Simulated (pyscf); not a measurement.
**Four-centre exchange: `[SnH3][SnH3]` + `[BrH]` → `[Br][SnH3]` + `[SnH4]`**

Gas phase, singlet surface, charge 0. Bonds broken: Sn1–Sn2, Br9–H10. Bonds formed: Sn1–Br9, Sn2–H10. Optimised with ωB97X-D3(BJ)/def2-SVP in PySCF.

Transition state (Å):

```xyz
10

Sn    -0.2027     0.8776    -0.7461
Sn    -0.1401    -1.2638     1.3762
H      1.1382    -0.1641    -1.1139
H     -1.3351     0.6888    -1.9868
H      0.4398     2.3839    -0.3268
H      1.4660    -0.9195     1.8279
H     -0.1983    -2.5369     0.2457
H     -1.1156    -1.5879     2.7324
Br    -2.5098     1.6771     0.9070
H     -1.1841     0.2986     0.8880
```

One imaginary mode, 926i cm⁻¹; descent along it reached the two sides named.

| bond | change | reactant side (Å) | saddle | product side |
|---|---|---|---|---|
| Sn1–Sn2 | breaks | 2.7 | 3.0 | 4.6 |
| Br9–H10 | breaks | 1.421 | 1.913 | 3.3 |
| Sn1–Br9 | forms | 3.9 | 2.9 | 2.480 |
| Sn2–H10 | forms | 3.4 | 1.941 | 1.702 |

Electronic energies relative to the separated reactants (kJ/mol):

```csv
level,barrier,reaction energy,reverse barrier
ωB97X-D3(BJ)/def2-TZVP,143.7,-34.3,178.0
PBE/def2-TZVP,120.6,-35.7,156.3
r²SCAN/def2-TZVP,123.9,-42.2,166.1
B3LYP-D3(BJ)/def2-TZVP,131.5,-40.8,172.3
PBE0-D3(BJ)/def2-TZVP,127.5,-37.3,164.8
M06-2X/def2-TZVP,121.1,-64.9,186.0
ωB97M-D3(BJ)/def2-TZVP,153.4,-43.0,196.3
HF/def2-TZVP,207.5,-64.0,271.5
```

With ωB97M-D3(BJ)/def2-TZVP energies and thermal terms (ideal gas, 1 atm, RRHO with modes under 100 cm⁻¹ raised to 100, one conformer, R ln 2 for chiral ones without a mode under 150 cm⁻¹), in kJ/mol:

```tsv
T (K)	ΔH‡	ΔG‡	ΔH	ΔG
298	149.0	186.0	-43.9	-42.2
600	149.8	223.2	-46.7	-39.3
900	151.8	259.5	-48.3	-35.2
1200	153.8	295.1	-49.5	-30.7
```

At the saddle there is also a short H–Sn contact that neither side keeps. The same reactants have a lower exit, to Br–SnH₂–SnH₃ + H₂ (barrier +119.5 kJ/mol at ωB97M-D3(BJ)/def2-TZVP, against +153.4 kJ/mol here). This is the saddle that the search found; another between the same sides may lie lower. Elements up to Kr have no core potential and no relativistic terms here. Elements past Kr carry the def2 core potentials, without spin-orbit coupling.
